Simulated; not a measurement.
An input for the program (SnH2C (chair-type functionalised monolayer)):

```yaml
crystal:
  lattice:
    - [3.6052135561, 0.0, 0.0]
    - [-1.8026067781, 3.1222065257, 0.0]
    - [0.0, 0.0, 30.2]
  atoms:
    - { symbol: C, position: [0.3333333333, 0.6666666667, 0.5214790811] }
    - { symbol: Sn, position: [0.6666666667, 0.3333333333, 0.4994250545] }
    - { symbol: H, position: [0.3333333333, 0.6666666667, 0.5579564169] }
    - { symbol: H, position: [0.6666666667, 0.3333333333, 0.4420435831] }
  periodic: [true, true, false]
kpoints:
  mp_grid: { grid: [6, 6, 1] }
hamiltonian:
  xc: pbe
  pseudopotentials: { kind: paw, paw: { folder: soft_1 } }
scf:
  occupations: { method: fixed }
  convergence: { dr2_threshold: 1.0e-10 }
gw:
  n_empty_bands: 659
  ecut_chi: 90.0
  qp_bands: [v2, c2]
  qp_kpoints: band_edges
  screening: { model: contour_deformation }
```

```sh
dft run input.yaml --threads 4 --pin off --max-ram 17510MiB --backend cpu --events-out ev --progress --plain --runs-dir out
```

Question: Estimate wall time and host memory on 4 threads of Arm Neoverse V1, shared host.

It took 8.1 min; on shared hardware allow 4.1 min to 16 min. Peak host memory was 7.6 GiB. The sizes that set the cost: 6557 plane waves a state, 7 irreducible k points, 669 bands summed, 665 plane waves in the screening and 12 SCF cycles.

The screening grows as filled bands × empty bands × pairs of k points, times the square of the screening basis for the matrix.

[Paths, hosts, dates, memory and timing lines, banners, echoed tables and standing remarks are left out of the program output.]

[Logs are printed without paths, hosts, clocks, repeated set-up lines and the standing remarks that a program may print on its own settings, such as how far it seeks lower states.]

[Runs of the session that timed out or met a known fault of the program may be left out.]

[Cells called generated may have been cut or substituted from an entry of the Crystallography Open Database or the Materials Project.]

[Hosts, paths, dates, database ids (printed as entryN), source tags and the programs' standing remarks are cut or masked in the printed files.]
